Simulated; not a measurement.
The multiplicity was assumed; other spin states weren't computed.

# Cu2F2H12N4 (charge +2) (charge 2, multiplicity 3)

Level of theory: PBE0-D3(BJ)/def2-TZVP // r2SCAN-D4/def2-SVP run with an electronic-structure code.

```yaml
highest_occupied_spin_orbital: -15.82 eV
total_energy: -3705.8627 Ha
cost: roughly 120 core-seconds
```

Bond lengths (Å): Cu1–Cu2 2.934, Cu1–F3 1.921, Cu1–F4 1.921, Cu1–N5 2.002, Cu1–N9 2.002, Cu2–F3 1.921, Cu2–F4 1.921, Cu2–N13 2.002, Cu2–N17 2.002, N5–H6 1.027, N5–H7 1.027, N5–H8 1.026, N9–H10 1.027, N9–H11 1.027, N9–H12 1.026, N13–H14 1.026, N13–H15 1.026, N13–H16 1.027, N17–H18 1.026, N17–H19 1.026, N17–H20 1.027. Angles (°): Cu2–Cu1–F3 40.2, Cu2–Cu1–F4 40.2, Cu2–Cu1–N5 130.1, Cu2–Cu1–N9 130.1, F3–Cu1–F4 80.4, F3–Cu1–N5 89.9, F3–Cu1–N9 170.3, F4–Cu1–N5 170.3, F4–Cu1–N9 89.9, N5–Cu1–N9 99.8, Cu1–Cu2–F3 40.2, Cu1–Cu2–F4 40.2, Cu1–Cu2–N13 130.1, Cu1–Cu2–N17 130.1, F3–Cu2–F4 80.4, F3–Cu2–N13 89.9, F3–Cu2–N17 170.3, F4–Cu2–N13 170.3, F4–Cu2–N17 89.9, N13–Cu2–N17 99.8, Cu1–F3–Cu2 99.6, Cu1–F4–Cu2 99.6, Cu1–N5–H6 115.3, Cu1–N5–H7 106.3, Cu1–N5–H8 115.3, H6–N5–H7 106.5, H6–N5–H8 106.3, H7–N5–H8 106.5, Cu1–N9–H10 115.3, Cu1–N9–H11 106.3, Cu1–N9–H12 115.3, H10–N9–H11 106.5, H10–N9–H12 106.3, H11–N9–H12 106.6, Cu2–N13–H14 115.3, Cu2–N13–H15 115.3, Cu2–N13–H16 106.2, H14–N13–H15 106.3, H14–N13–H16 106.5, H15–N13–H16 106.5, Cu2–N17–H18 115.3, Cu2–N17–H19 115.3, Cu2–N17–H20 106.2, H18–N17–H19 106.3, H18–N17–H20 106.5, H19–N17–H20 106.5.
Charge +2, spin multiplicity 3.
